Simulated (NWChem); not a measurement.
System: C4H8O; SMILES C1[C@H]([C@@H]1C)O

```xyz
13

C     -0.4874     1.9140    -0.0965
C     -0.0654     0.5753     0.4457
C      1.2254    -0.0711     0.0081
C     -0.0779    -0.6585    -0.4126
O     -0.4062    -1.8864     0.1386
H     -1.5762     2.0619    -0.0115
H     -0.2207     2.0129    -1.1607
H      0.0053     2.7396     0.4417
H     -0.3318     0.3830     1.4915
H      1.8378     0.4363    -0.7429
H      1.7854    -0.6384     0.7557
H     -0.3671    -0.5223    -1.4664
H     -1.3644    -1.9205     0.2296
```
Atoms are numbered in this order, from 1.

Results from NWChem. Geometry: optimised at PBE0/def2-SVP. Not confirmed as a minimum by frequencies. GIAO values for the isolated, static molecule; σ is the absolute isotropic shielding, δ = σ(reference) − σ with the isolated reference molecule computed at the same levels (13C: tetramethylsilane, 1H: tetramethylsilane).

Q: Estimate the computed values for BHandHLYP/pcSseg-1. Quantities: δ C1 (ppm); δ C2 (ppm); δ C4 (ppm); δ H9 (ppm); δ H10 (ppm); δ H11 (ppm); δ H13 (ppm).

A: 
```json
{
  "δ C1 (ppm)": "17.7",
  "δ C2 (ppm)": "15.8",
  "δ C4 (ppm)": "52.1",
  "δ H9 (ppm)": "0.47",
  "δ H10 (ppm)": "0.24",
  "δ H11 (ppm)": "0.83",
  "δ H13 (ppm)": "0.76"
}
```
